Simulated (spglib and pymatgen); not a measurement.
Total pair distribution g(r) of the ideal crystal, all pairs weighted alike, broadened by a Gaussian of σ = 0.08 Å:

```
r (Å) | g(r)
      1.7 |  0.00
      1.8 | ## 0.15
      1.9 | ############### 1.34
      2.0 | ############################## 2.71
      2.1 | ############## 1.23
      2.2 | ##### 0.43
      2.3 | ############ 1.12
      2.4 | ############ 1.04
      2.5 | ####### 0.62
      2.6 | ########## 0.88
      2.7 | ################# 1.51
      2.8 | ############################# 2.65
      2.9 | #################### 1.83
      3.0 | ###### 0.53
      3.1 | ########## 0.86
      3.2 | ############## 1.23
      3.3 | ########### 1.03
      3.4 | ######## 0.74
      3.5 | ##### 0.45
      3.6 | #### 0.38
      3.7 | ###### 0.56
      3.8 | ######### 0.85
      3.9 | ################ 1.40
      4.0 | ################## 1.59
      4.1 | ########### 0.97
      4.2 | ###### 0.53
      4.3 | ###### 0.54
      4.4 | ######## 0.72
      4.5 | ########### 0.96
      4.6 | ################# 1.57
      4.7 | ##################### 1.93
      4.8 | ############### 1.36
      4.9 | ########## 0.87
      5.0 | ######## 0.68
      5.1 | ##### 0.42
      5.2 | ###### 0.58
      5.3 | ############ 1.05
      5.4 | ############## 1.26
      5.5 | ############### 1.37
      5.6 | ################ 1.40
      5.7 | ############# 1.17
      5.8 | ############### 1.32
      5.9 | ########## 0.94
      6.0 | ###### 0.53
```

Problem. Pick the candidate that matches the pair distribution.
A) NaCa3IrO6, R-3c, hexagonal axes (No. 167), a = b = 9.3272 Å, c = 11.2730 Å, α = β = 90.00°, γ = 120.00°
B) Ca2CrIrO6, P2₁/c (No. 14), a = 5.3860 Å, b = 5.5625 Å, c = 9.4034 Å, α = γ = 90.00°, β = 124.89°
C) Sr2CaIrO6, P2₁/c (No. 14), a = 5.8012 Å, b = 5.9388 Å, c = 10.0667 Å, α = γ = 90.00°, β = 124.84°
D) Sr3CaIrO6, R-3c, hexagonal axes (No. 167), a = b = 9.8322 Å, c = 11.5795 Å, α = β = 90.00°, γ = 120.00°

Solution. B, Ca2CrIrO6, P2₁/c (No. 14), a = 5.3860 Å, b = 5.5625 Å, c = 9.4034 Å, α = γ = 90.00°, β = 124.89°

Other candidates: Sr2CaIrO6, DFT-relaxed, Materials Project mp-15002; NaCa3IrO6, DFT-relaxed, Materials Project mp-14563; Sr3CaIrO6, DFT-relaxed, Materials Project mp-559635.

Structure: Materials Project mp-1367307, relaxed with DFT. Worked out with spglib and pymatgen to 0.01 Å.
